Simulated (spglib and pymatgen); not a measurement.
Space group R3m, hexagonal axes (No. 160); a = b = 4.065 Å, c = 11.150 Å, α = β = 90.00°, γ = 120.00°

```
atom  site  symmetry       x       y       z
----  ----  --------  ------  ------  ------
Sb      3a        3m  0.0000  0.0000  0.2291
As      3a        3m  0.0000  0.0000  0.7709
```

How many optical modes are there at Γ, of which symmetry, and which show in IR and Raman spectra?

Point group 3m, 2 atoms in the primitive cell, 6 modes. Γ = 2A1 + 2E. Acoustic: A1 + E. IR active: A1 + E. Raman active: A1 + E. Silent: none. (Labels as in phonopy's character tables, standard setting.)

The structure is the DFT-relaxed one (GGA, GGA+U or r2SCAN) of Materials Project entry mp-1219457. Analysis: spglib and pymatgen, 0.01 Å.
